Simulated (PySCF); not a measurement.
Gas-phase reaction: 2 Ca + 3 O + HCHO (formaldehyde) ⇌ 2 CaOH + CO₂

Energies from PySCF, thermal terms from the rigid-rotor harmonic-oscillator model, ideal gas at 1 bar. The comparison is the NASA 1993 polynomial table, which mixes measured and estimated data. † marks an energy on the PBE0/def2-TZVP geometry and frequencies. CCSD(T) freezes the core. Open shells (unrestricted): O (multiplicity 3, electronic degeneracy 9), CaOH (multiplicity 2); the rest are closed-shell singlets. Spin-orbit splitting is ignored; it lowers the true energy and changes the entropy of O. For Ca the outer core is correlated in a valence basis, which is rough. CCSD(T) isn't extrapolated to the basis-set limit; its ΔH°(298 K) is -1569.0 kJ in def2-SVP and -1631.9 kJ in def2-TZVPP. The harmonic model lacks anharmonicity and excited electronic states, which grow with temperature; levels with a mode under 35 cm⁻¹ are left out. The table's entry may be an old estimate for CaOH (not checked at source).

| level | ΔH°(298 K), kJ | minus table | ΔG°(600 K), kJ |
|---|---|---|---|
| table | -1775.8 | - | -1578.5 |
| CCSD(T)/def2-SVP† | -1569.0 | 206.8 | -1372.8 |
| M06-2X/def2-TZVP† | -1718.6 | 57.2 | -1522.4 |
| PBE0/def2-QZVP† | -1781.4 | -5.6 | -1585.1 |
| r2SCAN/def2-TZVP† | -1848.4 | -72.6 | -1652.2 |
| LDA/def2-TZVP† | -2171.4 | -395.6 | -1975.1 |
